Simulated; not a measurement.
Input (B3LYP-D3(BJ)/def2-TZVP):

Input for the program:
```yaml
crystal:
  periodic: [false, false, false]
  atoms:
    - {symbol: C, position_ang: [-0.28442651, -1.41601615, 0.22838377]}
    - {symbol: C, position_ang: [0.75308420, -0.94059026, -0.71003696]}
    - {symbol: C, position_ang: [1.70336067, 0.09265120, -0.05757347]}
    - {symbol: C, position_ang: [1.06440166, 1.45879103, 0.12469780]}
    - {symbol: S, position_ang: [-0.37436557, 1.48156458, 1.24519551]}
    - {symbol: C, position_ang: [-1.63224991, 0.70447516, 0.17743501]}
    - {symbol: C, position_ang: [-1.63908971, -0.82369152, 0.29818573]}
    - {symbol: H, position_ang: [0.00712455, -2.12850011, 0.98058802]}
    - {symbol: H, position_ang: [0.30152304, -0.49153042, -1.59823299]}
    - {symbol: H, position_ang: [1.36899973, -1.78720116, -1.02950480]}
    - {symbol: H, position_ang: [2.58682468, 0.21425483, -0.69007319]}
    - {symbol: H, position_ang: [2.02719189, -0.28826253, 0.91249051]}
    - {symbol: H, position_ang: [1.77452931, 2.14850290, 0.58138360]}
    - {symbol: H, position_ang: [0.73611836, 1.87312205, -0.83027389]}
    - {symbol: H, position_ang: [-2.59096935, 1.11486348, 0.49327304]}
    - {symbol: H, position_ang: [-1.42852956, 1.03146826, -0.84147309]}
    - {symbol: H, position_ang: [-2.27877910, -1.20603815, -0.51288383]}
    - {symbol: H, position_ang: [-2.10848280, -1.10709949, 1.24207150]}
basis:
  gaussian:
    orbitals: def2-TZVP
hamiltonian:
  xc: b3lyp
  dispersion: d3bj
magnetization: {spin_polarized: true, initial_magnetization: 1}
relax: {f_tol: 0.002, max_steps: 150}
```

Output:

```
Functional definition: B3LYP
integrals: 0.31 GiB planned
1835 factors; their error is unknown
0.40 GiB of the device are held for the grids
2.07 GiB of device memory are held for the factors and their scratch space
mean field: 2.51 GiB planned
mean field evaluation 1: about -17210.9962 eV, gradient 7.1e1 eV
mean field evaluation 2: about -17051.9059 eV, gradient 1.6e2 eV
mean field evaluation 4: about -17235.6603 eV, gradient 2.3e1 eV
mean field evaluation 8: about -17238.7770 eV, gradient 4.6e-1 eV
mean field evaluation 16: about -17238.7512 eV, gradient 1.8e-3 eV
mean field -17238.75116623 eV, -633.5124205137 hartree, gradient 6.7e-5 eV, S^2 0.754158; 0 other end points of the search recorded, 0 dependent functions left out
the calculation of the forces begins
reference -17238.75148206 eV, -633.5124321202 hartree; 32, 31 occupied and 257, 258 virtual orbitals, 1835 factors
relax step   1: F+E_penalty+E_count = -17239.64109190 eV  Δ(F+E_penalty+E_count) = +0.000e0 eV  max|allowed force component| = 3.324e-1 eV/Å  Δτ_max = 0.0000 Å  (37 SCF iters, accepted)
these checks for a lower state are left out or cut short: starts, cluster_reference, orbital_swaps, neighbouring_geometries, increment
integrals: 0.31 GiB planned
1835 factors; their error is unknown
0.40 GiB of the device are held for the grids
2.07 GiB of device memory are held for the factors and their scratch space
mean field: 2.51 GiB planned
mean field -17238.79093978 eV, -633.5138821649 hartree, gradient 1.3e-5 eV, S^2 0.754173; 0 other end points of the search recorded, 0 dependent functions left out
the calculation of the forces begins
reference -17238.79125668 eV, -633.5138938106 hartree; 32, 31 occupied and 257, 258 virtual orbitals, 1835 factors
relax step   2: F+E_penalty+E_count = -17239.67010851 eV  Δ(F+E_penalty+E_count) = -2.902e-2 eV  max|allowed force component| = 1.152e-1 eV/Å  Δτ_max = 0.0643 Å  (36 SCF iters, accepted)
these checks for a lower state are left out or cut short: starts, cluster_reference, orbital_swaps, neighbouring_geometries, increment
integrals: 0.31 GiB planned
1835 factors; their error is unknown
0.40 GiB of the device are held for the grids
2.07 GiB of device memory are held for the factors and their scratch space
mean field: 2.51 GiB planned
mean field evaluation 32: about -17238.7953 eV, gradient 5.0e-1 eV
mean field -17238.79604261 eV, -633.5140696902 hartree, gradient 1.7e-5 eV, S^2 0.754194; 0 other end points of the search recorded, 0 dependent functions left out
the calculation of the forces begins
reference -17238.79635985 eV, -633.5140813486 hartree; 32, 31 occupied and 257, 258 virtual orbitals, 1835 factors
relax step   3: F+E_penalty+E_count = -17239.67346670 eV  Δ(F+E_penalty+E_count) = -3.358e-3 eV  max|allowed force component| = 7.161e-2 eV/Å  Δτ_max = 0.0358 Å  (36 SCF iters, accepted)
these checks for a lower state are left out or cut short: starts, cluster_reference, orbital_swaps, neighbouring_geometries, increment
integrals: 0.31 GiB planned
1835 factors; their error is unknown
0.40 GiB of the device are held for the grids
2.07 GiB of device memory are held for the factors and their scratch space
mean field: 2.51 GiB planned
mean field -17238.79949618 eV, -633.5141966065 hartree, gradient 2.2e-5 eV, S^2 0.754219; 0 other end points of the search recorded, 0 dependent functions left out
the calculation of the forces begins
reference -17238.79981382 eV, -633.5142082797 hartree; 32, 31 occupied and 257, 258 virtual orbitals, 1835 factors
relax step   4: F+E_penalty+E_count = -17239.67571228 eV  Δ(F+E_penalty+E_count) = -2.246e-3 eV  max|allowed force component| = 6.598e-2 eV/Å  Δτ_max = 0.0558 Å  (35 SCF iters, accepted)
these checks for a lower state are left out or cut short: starts, cluster_reference, orbital_swaps, neighbouring_geometries, increment
integrals: 0.31 GiB planned
1835 factors; their error is unknown
0.40 GiB of the device are held for the grids
2.07 GiB of device memory are held for the factors and their scratch space
mean field: 2.51 GiB planned
mean field -17238.80242083 eV, -633.5143040855 hartree, gradient 1.2e-5 eV, S^2 0.754249; 0 other end points of the search recorded, 0 dependent functions left out
the calculation of the forces begins
reference -17238.80273849 eV, -633.5143157593 hartree; 32, 31 occupied and 257, 258 virtual orbitals, 1835 factors
relax step   5: F+E_penalty+E_count = -17239.67781365 eV  Δ(F+E_penalty+E_count) = -2.101e-3 eV  max|allowed force component| = 1.390e-1 eV/Å  Δτ_max = 0.0892 Å  (36 SCF iters, accepted)
these checks for a lower state are left out or cut short: starts, cluster_reference, orbital_swaps, neighbouring_geometries, increment
integrals: 0.31 GiB planned
1835 factors; their error is unknown
0.40 GiB of the device are held for the grids
2.07 GiB of device memory are held for the factors and their scratch space
mean field: 2.51 GiB planned
mean field -17238.80414340 eV, -633.5143673889 hartree, gradient 2.1e-5 eV, S^2 0.754254; 0 other end points of the search recorded, 0 dependent functions left out
the calculation of the forces begins
reference -17238.80446066 eV, -633.5143790480 hartree; 32, 31 occupied and 257, 258 virtual orbitals, 1835 factors
relax step   6: F+E_penalty+E_count = -17239.67918620 eV  Δ(F+E_penalty+E_count) = -1.373e-3 eV  max|allowed force component| = 1.407e-1 eV/Å  Δτ_max = 0.0495 Å  (35 SCF iters, accepted)
these checks for a lower state are left out or cut short: starts, cluster_reference, orbital_swaps, neighbouring_geometries, increment
integrals: 0.31 GiB planned
1835 factors; their error is unknown
0.40 GiB of the device are held for the grids
2.07 GiB of device memory are held for the factors and their scratch space
mean field: 2.50 GiB planned
mean field evaluation 64: about -17238.8054 eV, gradient 2.3e-5 eV
mean field -17238.80538571 eV, -633.5144130429 hartree, gradient 2.3e-5 eV, S^2 0.754251; 0 other end points of the search recorded, 0 dependent functions left out
the calculation of the forces begins
reference -17238.80570248 eV, -633.5144246840 hartree; 32, 31 occupied and 257, 258 virtual orbitals, 1835 factors
relax step   7: F+E_penalty+E_count = -17239.68035139 eV  Δ(F+E_penalty+E_count) = -1.165e-3 eV  max|allowed force component| = 1.005e-1 eV/Å  Δτ_max = 0.0612 Å  (35 SCF iters, accepted)
these checks for a lower state are left out or cut short: starts, cluster_reference, orbital_swaps, neighbouring_geometries, increment
integrals: 0.31 GiB planned
1835 factors; their error is unknown
0.40 GiB of the device are held for the grids
2.07 GiB of device memory are held for the factors and their scratch space
mean field: 2.50 GiB planned
mean field -17238.80631960 eV, -633.5144473627 hartree, gradient 1.7e-5 eV, S^2 0.754247; 0 other end points of the search recorded, 0 dependent functions left out
the calculation of the forces begins
reference -17238.80663614 eV, -633.5144589953 hartree; 32, 31 occupied and 257, 258 virtual orbitals, 1835 factors
relax step   8: F+E_penalty+E_count = -17239.68070295 eV  Δ(F+E_penalty+E_count) = -3.516e-4 eV  max|allowed force component| = 4.309e-2 eV/Å  Δτ_max = 0.0314 Å  (36 SCF iters, accepted)
these checks for a lower state are left out or cut short: starts, cluster_reference, orbital_swaps, neighbouring_geometries, increment
integrals: 0.31 GiB planned
1835 factors; their error is unknown
0.40 GiB of the device are held for the grids
2.07 GiB of device memory are held for the factors and their scratch space
mean field: 2.50 GiB planned
mean field -17238.80647389 eV, -633.5144530329 hartree, gradient 1.6e-5 eV, S^2 0.754242; 0 other end points of the search recorded, 0 dependent functions left out
the calculation of the forces begins
reference -17238.80679038 eV, -633.5144646637 hartree; 32, 31 occupied and 257, 258 virtual orbitals, 1835 factors
relax step   9: F+E_penalty+E_count = -17239.68079426 eV  Δ(F+E_penalty+E_count) = -9.131e-5 eV  max|allowed force component| = 1.247e-2 eV/Å  Δτ_max = 0.0089 Å  (37 SCF iters, accepted)
these checks for a lower state are left out or cut short: starts, cluster_reference, orbital_swaps, neighbouring_geometries, increment
integrals: 0.31 GiB planned
1835 factors; their error is unknown
0.40 GiB of the device are held for the grids
2.07 GiB of device memory are held for the factors and their scratch space
mean field: 2.50 GiB planned
mean field -17238.80650649 eV, -633.5144542308 hartree, gradient 1.5e-5 eV, S^2 0.754240; 0 other end points of the search recorded, 0 dependent functions left out
the calculation of the forces begins
reference -17238.80682298 eV, -633.5144658617 hartree; 32, 31 occupied and 257, 258 virtual orbitals, 1835 factors
relax step  10: F+E_penalty+E_count = -17239.68079933 eV  Δ(F+E_penalty+E_count) = -5.076e-6 eV  max|allowed force component| = 1.712e-3 eV/Å  Δτ_max = 0.0008 Å  (37 SCF iters, accepted)
integrals: 0.31 GiB planned
1835 factors; their error is unknown
0.40 GiB of the device are held for the grids
2.07 GiB of device memory are held for the factors and their scratch space
mean field: 2.50 GiB planned
mean field evaluation 96: about -17235.0014 eV, gradient 2.6e1 eV
mean field -17238.80650649 eV, -633.5144542308 hartree, gradient 1.5e-5 eV, S^2 0.754240; 1 other end points of the search recorded, 0 dependent functions left out
the calculation of the forces begins
reference -17238.80682298 eV, -633.5144658617 hartree; 32, 31 occupied and 257, 258 virtual orbitals, 1835 factors
Total energy: -17239.68111583 eV, -633.5465955310 hartree
Atom 0 at    -0.303309    -1.465951     0.173038 Å, force     0.001024     0.001209    -0.000085 eV/Å
Atom 1 at     0.780197    -0.939221    -0.701694 Å, force     0.000588    -0.000451    -0.000560 eV/Å
Atom 2 at     1.693712     0.111641    -0.027257 Å, force    -0.000991    -0.000777     0.000752 eV/Å
Atom 3 at     1.064646     1.490187     0.129236 Å, force    -0.000373     0.001694     0.000479 eV/Å
Atom 4 at    -0.413846     1.601007     1.187577 Å, force     0.000716    -0.001109    -0.001279 eV/Å
Atom 5 at    -1.631139     0.708773     0.166584 Å, force     0.001530     0.000517     0.000745 eV/Å
Atom 6 at    -1.626841    -0.808346     0.358589 Å, force    -0.001712    -0.000627    -0.000124 eV/Å
Atom 7 at    -0.110513    -2.375701     0.727822 Å, force    -0.000467     0.000103     0.000089 eV/Å
Atom 8 at     0.364640    -0.494535    -1.614612 Å, force    -0.000134     0.000021     0.000095 eV/Å
Atom 9 at     1.412028    -1.770583    -1.024319 Å, force    -0.000095    -0.000398    -0.000207 eV/Å
Atom 10 at     2.597432     0.226988    -0.636418 Å, force    -0.000720     0.000153     0.000153 eV/Å
Atom 11 at     2.009099    -0.261075     0.949659 Å, force     0.000248    -0.000234     0.000295 eV/Å
Atom 12 at     1.777337     2.176218     0.590197 Å, force     0.000067     0.000018    -0.000102 eV/Å
Atom 13 at     0.806860     1.904555    -0.849142 Å, force    -0.000137     0.000241    -0.000152 eV/Å
Atom 14 at    -2.605895     1.114966     0.439106 Å, force    -0.000042    -0.000521    -0.000111 eV/Å
Atom 15 at    -1.453930     0.982090    -0.875189 Å, force    -0.000122     0.000052    -0.000257 eV/Å
Atom 16 at    -2.370566    -1.231891    -0.338826 Å, force     0.000354     0.000123     0.000096 eV/Å
Atom 17 at    -2.003645    -1.038360     1.359302 Å, force     0.000267    -0.000014     0.000175 eV/Å
Dipole moment:     0.059235    -0.160272    -0.286816 e Å
```

It need not be the lowest isomer of its formula.
